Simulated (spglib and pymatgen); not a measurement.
Dy6MnBi2: a form to analyse

Consider the following.

```
CELL_PARAMETERS angstrom
      8.23809     0.00000     0.00000
     -4.11904     7.13440     0.00000
      0.00000     0.00000     4.40339
ATOMIC_POSITIONS crystal
  Dy 0.23662 0.23662 0.50000
  Dy 0.00000 0.76338 0.50000
  Dy 0.76338 0.00000 0.50000
  Dy 0.60053 0.60053 0.00000
  Dy 0.00000 0.39947 0.00000
  Dy 0.39947 0.00000 0.00000
  Mn 0.00000 0.00000 0.00000
  Bi 0.66667 0.33333 0.50000
  Bi 0.33333 0.66667 0.50000
```

Task: Reduce this cell to its standard setting and name the space group.

Result: Hexagonal, point group -6m2, Pearson symbol hP9; the primitive cell holds 9 atoms. Sites, in one of the equivalent choices of origin:

Space group P-62m (No. 189); a = b = 8.2381 Å, c = 4.4034 Å, α = β = 90.00°, γ = 120.00°

| atom | site | symmetry | x | y | z |
|---|---|---|---|---|---|
| Dy | 3g | m2m | 0.2366 | 0.2366 | 0.5000 |
| Dy | 3f | m2m | 0.0000 | 0.3995 | 0.0000 |
| Mn | 1a | -62m | 0.0000 | 0.0000 | 0.0000 |
| Bi | 2d | -6.. | 0.3333 | 0.6667 | 0.5000 |

Structure: Materials Project mp-1207016, relaxed with DFT. (spglib and pymatgen; tolerance 0.01 Å.)
